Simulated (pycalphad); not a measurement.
## Solubility of Cu in HCP_ZN Zn

Computed with pycalphad from the COST 507 light-alloy database (1999), at 1 atm. The database dates from 1999; later assessments differ in places, in temperatures and in the compounds included. Kinetics are ignored, which matters at the lower temperatures.

Each column gives the Cu content (at.%) of the matrix in two-phase equilibrium with that one phase alone, all others suspended, so the columns of phases that are not stable there are metastable solubilities; "dissolved" means that the alloy named is a single phase.

| T (°C) | against HCP_A3 | against CUZN_GAMMA | stable phases of Zn-7.8Cu (at.%) |
|---|---|---|---|
| 77 | 0.17 | 0.59 | HCP_A3 + HCP_ZN |
| 117 | 0.29 | 0.96 | HCP_A3 + HCP_ZN |
| 157 | 0.43 | 1.4 | HCP_A3 + HCP_ZN |
| 197 | 0.60 | 1.9 | HCP_A3 + HCP_ZN |
| 237 | 0.80 | 2.4 | HCP_A3 + HCP_ZN |
| 277 | 1.0 | 3.0 | HCP_A3 + HCP_ZN |
| 317 | 1.2 | 3.6 | HCP_A3 + HCP_ZN |
| 357 | 1.5 | 4.2 | HCP_A3 + HCP_ZN |
| 397 | 1.7 | 4.8 | HCP_A3 + HCP_ZN |

### Question
Fit ln x(Cu) against 1/T for the solubility against HCP_A3 (mole fractions, points under 5 at.%).

### Answer
The slope gives Q ≈ 14 kJ per mole of dissolved Cu, with a prefactor of about 0.22; the line misses the points by up to 1.0 %.

Database names, with the compositions (at.%) that they take in these runs: CUZN_GAMMA: Zn 69-73 Cu 27-31. HCP_A3 is hcp; HCP_ZN is hcp (Zn). In Cu-Zn the hcp model also describes the ε phase near CuZn₄.
